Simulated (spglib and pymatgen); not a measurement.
This cell was written in a non-standard basis with a shifted origin.

```cif
data_Ni4Sb4Zr4
_chemical_formula_sum 'Ni4 Sb4 Zr4'
_space_group_name_H-M_alt 'P 1'
_space_group_IT_number 1
_cell_length_a 7.61343
_cell_length_b 10.18371
_cell_length_c 8.67064
_cell_angle_alpha 48.970
_cell_angle_beta 28.590
_cell_angle_gamma 41.616
loop_
_space_group_symop_operation_xyz
  'x, y, z'
loop_
_atom_site_label
_atom_site_type_symbol
_atom_site_fract_x
_atom_site_fract_y
_atom_site_fract_z
_atom_site_occupancy
Ni1 Ni 0.40356 0.38268 0.22954 1
Ni2 Ni 0.54102 0.24522 0.72954 1
Ni3 Ni 0.22446 0.88268 0.22954 1
Ni4 Ni 0.36192 0.74522 0.72954 1
Sb1 Sb 0.83514 0.26952 0.22954 1
Sb2 Sb 0.01920 0.76952 0.22954 1
Sb3 Sb 0.74628 0.35838 0.72954 1
Sb4 Sb 0.93034 0.85838 0.72954 1
Zr1 Zr 0.32642 0.06339 0.72954 1
Zr2 Zr 0.94018 0.56339 0.72954 1
Zr3 Zr 0.43906 0.06451 0.22954 1
Zr4 Zr 0.82530 0.56451 0.22954 1
```

### Question
Determine the space group and list the independent atoms.

### Answer
Orthorhombic, point group mmm, Pearson symbol oP12; the primitive cell holds 12 atoms. Sites, in one of the equivalent choices of origin:

Space group Pnma (No. 62); a = 6.7634 Å, b = 4.1492 Å, c = 7.6134 Å, α = 90.00°, β = 90.00°, γ = 90.00°

```tsv
atom	site	symmetry	x	y	z
Zr	4c	.m.	0.4994	0.2500	0.3069
Ni	4c	.m.	0.1813	0.2500	0.5896
Sb	4c	.m.	0.2056	0.7500	0.4080
```

Coordinates from mp-20697 of the Materials Project (computed, not measured). Worked out with spglib and pymatgen to 0.01 Å.
